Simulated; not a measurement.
System: C2H2, net charge 0, singlet state. 
Structure (B3LYP-D3(BJ)/def2-TZVP minimum search):
```
C
C 1 1.2909
H 1 1.0874 2 120.46
H 1 1.0874 3 119.08 2 -180.00
```
Charge 0, spin multiplicity 1.

Basis-set convergence of Hartree-Fock and CCSD(T) correlation energies (hartree) with the program. Correlated levels leave the core frozen unless marked. Spin-orbit coupling is left out. Non-relativistic.

The Hartree-Fock reference is unstable (checked in the largest basis), which strains HF and MP2. 

```tsv
basis	functions	E(HF)	E(corr, CCSD(T))	rough core time
def2-SVPD	56	-76.70754	-0.28076	under 20 s
def2-TZVPPD	108	-76.79663	-0.32288	under 20 s
def2-QZVPPD	192	-76.79977	-0.33834	40 s
```

Extrapolating the two largest sets (X = 3 and 4) as X^-3: E(corr) = (64·(-0.33834) - 27·(-0.32288))/37 = -0.3496 Eh, an estimate of the basis-set limit. The largest set recovers 96.8 % of it, the smallest 80.3 %.
